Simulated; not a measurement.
An input for the program (Cs2LiScF6 (Fm-3m)):

```yaml
crystal:
  lattice:
    - [0.0, 4.3957373378, 4.3957373378]
    - [4.3957373378, 0.0, 4.3957373378]
    - [4.3957373378, 4.3957373378, 0.0]
  atoms:
    - { symbol: Cs, position: [0.75, 0.75, 0.75] }
    - { symbol: Cs, position: [0.25, 0.25, 0.25] }
    - { symbol: Li, position: [0.5, 0.5, 0.5] }
    - { symbol: Sc, position: [0.0, 0.0, 0.0] }
    - { symbol: F, position: [0.76533224, 0.23466776, 0.23466776] }
    - { symbol: F, position: [0.23466776, 0.23466776, 0.76533224] }
    - { symbol: F, position: [0.23466776, 0.76533224, 0.76533224] }
    - { symbol: F, position: [0.23466776, 0.76533224, 0.23466776] }
    - { symbol: F, position: [0.76533224, 0.23466776, 0.76533224] }
    - { symbol: F, position: [0.76533224, 0.76533224, 0.23466776] }
kpoints:
  mp_grid: { grid: [4, 4, 4] }
  band_path:
    path:
      - [0.0, 0.0, 0.0]
      - [0.5, 0.0, 0.5]
      - [0.625, 0.25, 0.625]
      - [0.375, 0.375, 0.75]
      - [0.5, 0.5, 0.5]
      - [0.5, 0.25, 0.75]
      - [0.1125, 0.1125, 0.225]
      - [0.075, 0.075, 0.15]
    npoints: 1
hamiltonian:
  xc: pbe0
  pseudopotentials: { kind: paw, paw: { folder: soft_1 } }
scf:
  occupations: { method: fixed }
  n_extra_bands: 7
output:
  eigenvalues: true
  write_density: true
  write_potential: true
  elf: true
  volumetric_format: npy
```

```sh
dft run input.yaml --threads 2 --pin off --max-ram 92160MiB --backend cuda --events-out ev --progress --plain --runs-dir out --devices 1 --max-vram 13GiB
```

Question: How long will it take on 1 × NVIDIA H100 80GB HBM3 (shared by 6 runs) with 2 threads of AMD EPYC 7R13 (Zen 3), shared host, and how much memory?

It took 49 s; on shared hardware allow 25 s to 98 s. Peak host memory was 1.4 GiB. The sizes that set the cost: 3287 plane waves a state, 8 irreducible k points and 17 SCF cycles.

Exact exchange couples every pair of k points and filled bands, so it costs far more than a semilocal run.

[Paths, hosts, dates, memory and timing lines, banners, echoed tables and standing remarks are left out of the program output.]

[Logs are printed without paths, hosts, clocks, repeated set-up lines and the standing remarks that a program may print on its own settings, such as how far it seeks lower states.]

[Runs of the session that timed out or met a known fault of the program may be left out.]

[Cells called generated may have been cut or substituted from an entry of the Crystallography Open Database or the Materials Project.]

[Hosts, paths, dates, database ids (printed as entryN), source tags and the programs' standing remarks are cut or masked in the printed files.]
